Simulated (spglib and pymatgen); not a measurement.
Simulated powder pattern, Fe Kα, λ = 1.93735 Å (kinematic, ideal powder, no thermal factors, no anomalous dispersion; the 14 strongest lines at most, above 1 %, up to 2θ = 90°):

```csv
2θ (°),I/Imax (%)
23.98,19
30.47,16
31.71,33
40.15,100
41.57,27
45.05,33
48.56,27
49.11,25
49.95,46
52.41,51
69.52,24
74.89,18
82.73,15
84.79,17
```

Problem. Pick the candidate that matches the pattern.
A. Er2Fe14Si3, P6₃/mmc (No. 194), a = b = 8.3055 Å, c = 8.1800 Å, α = β = 90.00°, γ = 120.00°
B. Yb2Fe3Si5, P4/mnc (No. 128), a = b = 10.4248 Å, c = 5.4596 Å, α = β = γ = 90.00°
C. Dy2FeSi2, C2/m (No. 12), a = 10.5006 Å, b = 4.1392 Å, c = 9.9826 Å, α = γ = 90.00°, β = 119.27°
D. Y2FeSi2, C2/m (No. 12), a = 10.4921 Å, b = 4.1590 Å, c = 10.1593 Å, α = γ = 90.00°, β = 118.72°

Solution. B, Yb2Fe3Si5, P4/mnc (No. 128), a = b = 10.4248 Å, c = 5.4596 Å, α = β = γ = 90.00°

Other candidates: Y2FeSi2, DFT-relaxed, Materials Project mp-1205522; Dy2FeSi2, DFT-relaxed, Materials Project mp-1206589; Er2Fe14Si3, DFT-relaxed, Materials Project mp-1204517.

Structure: Materials Project mp-1198337, relaxed with DFT. Worked out with spglib and pymatgen to 0.01 Å.
